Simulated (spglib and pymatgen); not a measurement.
```cif
data_Al2F10Mn2
_chemical_formula_sum 'Mn2 Al2 F10'
_space_group_name_H-M_alt 'Immm'
_space_group_IT_number 71
_space_group_name_Hall '-I 2 2'
_cell_length_a 3.58200
_cell_length_b 6.24773
_cell_length_c 7.57694
_cell_angle_alpha 90.000
_cell_angle_beta 90.000
_cell_angle_gamma 90.000
loop_
_atom_site_label
_atom_site_type_symbol
_atom_site_symmetry_multiplicity
_atom_site_Wyckoff_symbol
_atom_site_fract_x
_atom_site_fract_y
_atom_site_fract_z
_atom_site_occupancy
Mn1 Mn 2 a 0.00000 0.00000 0.00000 1
Al1 Al 2 c 0.00000 0.00000 0.50000 1
F1 F 4 h 0.50000 0.20862 0.00000 1
F2 F 4 i 0.00000 0.00000 0.26540 1
F3 F 2 d 0.00000 0.50000 0.00000 1
```

Problem. Which lines does a powder of this crystal give with Mo Kα radiation (λ = 0.71073 Å)?

Solution. Simulated powder pattern, Mo Kα, λ = 0.71073 Å (kinematic, ideal powder, no thermal factors, no anomalous dispersion; the 30 strongest lines at most, above 1 %, up to 2θ = 45°):

| 2θ (°) | d (Å) | I/Imax (%) | hkl |
|---|---|---|---|
| 8.46 | 4.820 | 6.7 | (011) |
| 10.76 | 3.788 | 100 | (002) |
| 13.06 | 3.124 | 66 | (020) |
| 13.13 | 3.108 | 95 | (110) |
| 16.96 | 2.410 | 5.0 | (022) |
| 17.46 | 2.342 | 4.8 | (013) |
| 18.19 | 2.248 | 56 | (121) |
| 21.63 | 1.894 | 41 | (004) |
| 22.77 | 1.800 | 38 | (130) |
| 22.89 | 1.791 | 35 | (200) |
| 23.82 | 1.722 | 32 | (123) |
| 25.25 | 1.626 | 11 | (132) |
| 25.35 | 1.620 | 18 | (024) |
| 25.36 | 1.619 | 17 | (202) |
| 25.38 | 1.617 | 27 | (114) |
| 26.30 | 1.562 | 18 | (040) |
| 26.44 | 1.554 | 16 | (220) |
| 28.49 | 1.444 | 8.2 | (042) |
| 31.60 | 1.305 | 23 | (134) |
| 31.69 | 1.301 | 21 | (204) |
| 32.39 | 1.274 | 4.5 | (125) |
| 32.69 | 1.263 | 3.9 | (006) |
| 34.30 | 1.205 | 12 | (044) |
| 34.41 | 1.201 | 12 | (224) |
| 35.14 | 1.177 | 12 | (240) |
| 35.28 | 1.173 | 4.5 | (310) |
| 36.86 | 1.124 | 6.5 | (242) |
| 40.13 | 1.036 | 4.7 | (330) |
| 41.64 | 1.000 | 11 | (244) |
| 41.76 | 0.997 | 4.5 | (314) |

The structure is the DFT-relaxed one (GGA, GGA+U or r2SCAN) of Materials Project entry mp-1251981. (spglib and pymatgen; tolerance 0.01 Å.)
